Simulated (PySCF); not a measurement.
Gas-phase reaction: AlCl3 + 2 H + AlH2Cl + 2 N ⇌ 2 AlCl2NH2

Energies from PySCF, thermal terms from the rigid-rotor harmonic-oscillator model, ideal gas at 1 bar. † marks an energy on the PBE0/def2-TZVP geometry and frequencies. Open shells (unrestricted): H (multiplicity 2), N (multiplicity 4); the rest are closed-shell singlets. AlH2Cl, AlCl2NH2: computed as isolated molecules; such fragments, hydroxides, amides, oligomers or adducts are transient or little studied in the gas. The harmonic model lacks anharmonicity and excited electronic states, which grow with temperature; levels with a mode under 35 cm⁻¹ are left out.

```tsv
level	ΔE electronic, kJ	ΔH°(298 K), kJ	ΔS°(298 K), J/K	ΔG°(2000 K), kJ
HF/def2-TZVP†	-1098	-1013	-457	-56
M06-2X/def2-TZVP†	-1745	-1660	-457	-703
PBE/def2-TZVP†	-1779	-1694	-457	-737
PBE0/def2-SVP†	-1709	-1624	-457	-667
LDA/def2-TZVP†	-2016	-1930	-457	-974
ωB97M-V/def2-TZVP†	-1741	-1656	-457	-699
```
ΔH° is lowest at LDA/def2-TZVP† and highest at HF/def2-TZVP†. No reference value is set beside these.
